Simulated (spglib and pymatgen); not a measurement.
Lu₅Ni₂Sb: a form to analyse

```
CELL_PARAMETERS angstrom
     -3.69001     3.69001     6.57450
      3.69001    -3.69001     6.57450
      3.69001     3.69001    -6.57450
ATOMIC_POSITIONS crystal
  Lu 0.00000 0.00000 0.00000
  Lu 0.50000 0.50000 0.00000
  Lu 0.79241 0.29241 0.81268
  Lu 0.20759 0.70759 0.18732
  Lu 0.29241 0.47973 0.50000
  Lu 0.70759 0.52027 0.50000
  Lu 0.47973 0.97973 0.18732
  Lu 0.52027 0.02027 0.81268
  Lu 0.97973 0.79241 0.50000
  Lu 0.02027 0.20759 0.50000
  Ni 0.13224 0.63224 0.76448
  Ni 0.86776 0.36776 0.23552
  Ni 0.63224 0.86776 0.50000
  Ni 0.36776 0.13224 0.50000
  Sb 0.25000 0.25000 0.00000
  Sb 0.75000 0.75000 0.00000
```

Problem. Compute the reciprocal basis b1, b2, b3 (a_i·b_j = 2π δ_ij).

Solution. rows in 1/Å:
```
0.0000  0.8514  0.4778
0.8514  0.0000  0.4778
0.8514  0.8514  0.0000
```

Zone volume 0.6927 Å⁻³.

Problem. How many irreducible k-points remain of a Γ-centred 10×10×10 mesh, with time reversal?

Solution. 102 of 1000.

The structure is the DFT-relaxed one (GGA, GGA+U or r2SCAN) of Materials Project entry mp-1210754. Analysis: spglib and pymatgen, 0.01 Å.
